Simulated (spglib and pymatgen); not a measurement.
TbGa₂Ag: a form to analyse

```cif
data_Ag4Ga8Tb4
_chemical_formula_sum 'Tb4 Ga8 Ag4'
_space_group_name_H-M_alt 'Pnma'
_space_group_IT_number 62
_space_group_name_Hall '-P 2ac 2n'
_cell_length_a 6.94082
_cell_length_b 4.32964
_cell_length_c 10.17899
_cell_angle_alpha 90.000
_cell_angle_beta 90.000
_cell_angle_gamma 90.000
loop_
_space_group_symop_operation_xyz
  'x, y, z'
  '-x, -y, -z'
  '-x+1/2, -y, z+1/2'
  'x+1/2, y, -z+1/2'
  'x+1/2, -y+1/2, -z+1/2'
  '-x+1/2, y+1/2, z+1/2'
  '-x, y+1/2, -z'
  'x, -y+1/2, z'
loop_
_atom_site_label
_atom_site_type_symbol
_atom_site_symmetry_multiplicity
_atom_site_Wyckoff_symbol
_atom_site_fract_x
_atom_site_fract_y
_atom_site_fract_z
_atom_site_occupancy
Tb1 Tb 4 c 0.28019 0.25000 0.32690 1
Ga1 Ga 4 c 0.07303 0.75000 0.15299 1
Ga2 Ga 4 c 0.20320 0.25000 0.03655 1
Ag1 Ag 4 c 0.04479 0.25000 0.59644 1
```

Task: List the strongest reflections for Cu Kα radiation (λ = 1.54184 Å).

Result: Simulated powder pattern, Cu Kα, λ = 1.54184 Å (kinematic, ideal powder, no thermal factors, no anomalous dispersion; the 30 strongest lines at most, above 1 %, up to 2θ = 90°):

| 2θ (°) | d (Å) | I/Imax (%) | hkl |
|---|---|---|---|
| 25.78 | 3.455 | 8.6 | (111) |
| 30.00 | 2.979 | 14 | (112) |
| 33.56 | 2.671 | 9.6 | (013) |
| 34.27 | 2.617 | 100 | (211) |
| 35.27 | 2.545 | 9.7 | (004) |
| 36.03 | 2.492 | 97 | (113) |
| 37.63 | 2.391 | 17 | (212) |
| 37.65 | 2.389 | 28 | (104) |
| 39.96 | 2.256 | 13 | (301) |
| 41.72 | 2.165 | 46 | (020) |
| 42.72 | 2.116 | 15 | (213) |
| 42.94 | 2.106 | 27 | (302) |
| 43.25 | 2.092 | 9.7 | (114) |
| 45.33 | 2.001 | 7.0 | (311) |
| 46.49 | 1.954 | 7.6 | (105) |
| 53.53 | 1.712 | 6.0 | (304) |
| 57.44 | 1.604 | 16 | (124) |
| 59.15 | 1.562 | 7.9 | (321) |
| 60.77 | 1.524 | 6.7 | (206) |
| 61.42 | 1.510 | 18 | (322) |
| 64.22 | 1.450 | 5.5 | (125) |
| 64.68 | 1.441 | 5.9 | (315) |
| 64.86 | 1.438 | 6.4 | (216) |
| 68.01 | 1.378 | 10 | (017) |
| 70.08 | 1.343 | 5.3 | (324) |
| 71.39 | 1.321 | 11 | (231) |
| 72.46 | 1.304 | 12 | (133) |
| 74.11 | 1.279 | 7.5 | (512) |
| 76.43 | 1.246 | 6.9 | (226) |
| 86.28 | 1.127 | 6.3 | (425) |

Structure: Materials Project mp-1208317, relaxed with DFT. By spglib and pymatgen, symprec 0.01 Å.
